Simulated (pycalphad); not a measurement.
Source of the numbers: pycalphad with the COST 507 light-alloy database (1999); pressure 1 atm. No gas phase is included, though pure Mg and Zn would boil below 1450 K. The database dates from 1999; later assessments differ in places, in temperatures and in the compounds included. Not assessed as a whole: an extrapolation from subsystems, which can miss ternary compounds. Amounts are mole fractions of atoms.

### Question
Give the equilibrium state of Mg-0.3Zn-1.08Cr (at.%) at 610 K.

### Answer
HCP_A3, fraction 0.989, with 0.30 Zn, <0.01 Cr at.%; BCC_A2, fraction 0.011, with <0.01 Zn, >99.99 Cr at.%.

### Question
Give the equilibrium state of Mg-0.3Zn-1.08Cr (at.%) at 1450 K.

### Answer
```
T = 1450.00 K, P = 101325 Pa, N = 1 mol of atoms
G = -84462 J/mol, H = 44200 J/mol, S = 88.73 J/(mol K)  (SER reference)
chemical potentials (J/mol): Mg -84393, Zn -177100, Cr -64950
phase             fraction      x(Mg)      x(Zn)      x(Cr)
LIQUID              0.9898     0.9964     0.0030   0.000592
BCC_A2              0.0102   4.37e-05   6.27e-08     1.0000
```

BCC_A2 is bcc; HCP_A3 is hcp.
